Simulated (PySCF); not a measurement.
Gas-phase reaction: P2 + 2 SiH4 + H2 ⇌ 2 H3SiPH2

Method: PySCF energies plus ideal-gas RRHO corrections (1 bar). † marks an energy on the PBE0/def2-TZVP geometry and frequencies; other levels use their own. 6-31G* has spherical d functions here. All species are closed-shell singlets. B3LYP is the form with VWN-RPA correlation. The harmonic model lacks anharmonicity and excited electronic states, which grow with temperature; levels with a mode under 35 cm⁻¹ are left out. Internal rotation in H3SiPH2 is treated as a harmonic vibration of one conformer, which makes the entropy rough.

ΔH° and ΔS° at 298 K: B3LYP/def2-TZVP† -140 kJ, -198 J/K; HF/6-31G* -158 kJ, -201 J/K; PBE/def2-SVP -175 kJ, -198 J/K; PBE/def2-TZVP† -171 kJ, -198 J/K; PBE0/def2-TZVP -193 kJ, -198 J/K.

Task: With the heat capacities included, give log10 K (1 bar) at 500, 600, 1200, 1400, 1600 K from B3LYP/def2-TZVP†, HF/6-31G*, PBE/def2-SVP, PBE/def2-TZVP†, PBE0/def2-TZVP.

Result: 
```csv
T (K),B3LYP/def2-TZVP†,HF/6-31G*,PBE/def2-SVP,PBE/def2-TZVP†,PBE0/def2-TZVP
500,4.3,6.0,8.0,7.6,9.8
600,1.9,3.3,5.0,4.6,6.5
1200,-4.0,-3.5,-2.4,-2.6,-1.7
1400,-4.8,-4.4,-3.4,-3.6,-2.8
1600,-5.3,-5.0,-4.2,-4.3,-3.6
```
